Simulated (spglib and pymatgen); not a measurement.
## Na2ZnSe2 structure problem

```yaml
crystal:
  lattice:
    - [-3.30252, 5.85755, 3.04203]
    - [3.30252, -5.85755, 3.04203]
    - [3.30252, 5.85755, -3.04203]
  atoms:
    - { symbol: Na, position: [0.13869, 0.34061, 0.47930] }
    - { symbol: Na, position: [0.86131, 0.65939, 0.52070] }
    - { symbol: Na, position: [0.36131, 0.84061, 0.20192] }
    - { symbol: Na, position: [0.63869, 0.15939, 0.79808] }
    - { symbol: Zn, position: [0.25000, 0.25000, 0.00000] }
    - { symbol: Zn, position: [0.75000, 0.75000, 0.00000] }
    - { symbol: Se, position: [0.61472, 0.71523, 0.32995] }
    - { symbol: Se, position: [0.38528, 0.28477, 0.67005] }
    - { symbol: Se, position: [0.88528, 0.21523, 0.10051] }
    - { symbol: Se, position: [0.11472, 0.78477, 0.89949] }
```

**Question.** Give it as an XYZ file.

**Answer.** 
```xyz
10
Lattice="-3.3025 5.8575 3.0420 3.3025 -5.8575 3.0420 3.3025 5.8575 -3.0420" Properties=species:S:1:pos:R:3 pbc="T T T"
Na     2.2497     1.6248     0.0000
Na     1.0528     4.2328     3.0420
Na     2.2497    -1.6248     3.0420
Na     1.0528     7.4823     0.0000
Zn     0.0000     0.0000     1.5210
Zn     0.0000     0.0000     4.5630
Se     1.4216     1.3440     3.0420
Se     1.8809     4.5136     0.0000
Se    -1.8809     4.5136     3.0420
Se     5.1834     1.3440     0.0000
```

Structure: Materials Project mp-1021465, relaxed with DFT. By spglib and pymatgen, symprec 0.01 Å.
